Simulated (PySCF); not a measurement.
C3H7Ga, SMILES C=[CH][GaH][CH3].

Coordinates come from a r2SCAN-D4/def2-SVP optimisation. The structure was generated by enumeration; whether it is a known compound was not checked. One conformer was computed; it need not be the lowest.

The numbers are results of C-PCM-M06-2X/def2-SVP (PySCF), not measurements.

The values are the electrostatic part of the solvation free energy, E(continuum) − E(gas) at the gas-phase geometry, in a cavity of scaled van der Waals radii (PySCF's table); cavitation and dispersion terms are not included. A continuum can't describe solvent molecules that bind to the metal. In vacuum the orbital gap is 8.14 eV. The dipole moment in vacuum is 0.58 D.

Computed values in water (ε = 78.36), N,N-dimethylformamide (ε = 37.22), ethylethanoate (ε = 5.99):
```
solvent                    ε  ΔG(elec) (kcal/mol)  dipole (D)  gap (eV)
---------------------  -----  -------------------  ----------  --------
water                  78.36                 -2.7        0.79      8.25
N,N-dimethylformamide  37.22                 -2.7        0.79      8.24
ethylethanoate          5.99                 -2.2        0.75      8.23
```
